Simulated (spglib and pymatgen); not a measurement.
**Rb2NaScI6 in Fm-3m**

```cif
data_I24Na4Rb8Sc4
_chemical_formula_sum 'Rb8 Na4 Sc4 I24'
_space_group_name_H-M_alt 'Fm-3m'
_space_group_IT_number 225
_space_group_name_Hall '-F 4 2 3'
_cell_length_a 11.94700
_cell_length_b 11.94700
_cell_length_c 11.94700
_cell_angle_alpha 90.000
_cell_angle_beta 90.000
_cell_angle_gamma 90.000
loop_
_atom_site_label
_atom_site_type_symbol
_atom_site_symmetry_multiplicity
_atom_site_Wyckoff_symbol
_atom_site_fract_x
_atom_site_fract_y
_atom_site_fract_z
_atom_site_occupancy
Rb1 Rb 8 c 0.25000 0.25000 0.25000 1
Na1 Na 4 b 0.50000 0.50000 0.50000 1
Sc1 Sc 4 a 0.00000 0.00000 0.00000 1
I1 I 24 e 0.00000 0.00000 0.24111 1
```

Problem. Decompose the zone-centre vibrations into irreducible representations and say which are IR or Raman active.

Solution. Point group m-3m, 10 atoms in the primitive cell, 30 modes. Γ = A1g + Eg + T1g + 2T2g + 5T1u + T2u. Acoustic: T1u. IR active: 4T1u. Raman active: A1g + Eg + 2T2g. Silent: T1g + T2u. (Labels as in phonopy's character tables, standard setting.)

Problem. Which tensor components does the point group allow?

Solution. 
```
Quantity                                                                               Result
------------------------  -------------------------------------------------------------------
Point group                                                                              m-3m
Centre of inversion                                                                       yes
Chiral (Sohncke) group                                                                     no
Spontaneous polarisation                                                            forbidden
Dielectric tensor                                       1 independent; non-zero ε11, ε22, ε33
Piezoelectric tensor                                                                 all zero
Elastic tensor            3 independent; non-zero C11, C12, C13, C22, C23, C33, C44, C55, C66
```

(Cartesian frame: a along x, b in the xy plane; Voigt indices.)

Coordinates from mp-1114119 of the Materials Project (computed, not measured). By spglib and pymatgen, symprec 0.01 Å.
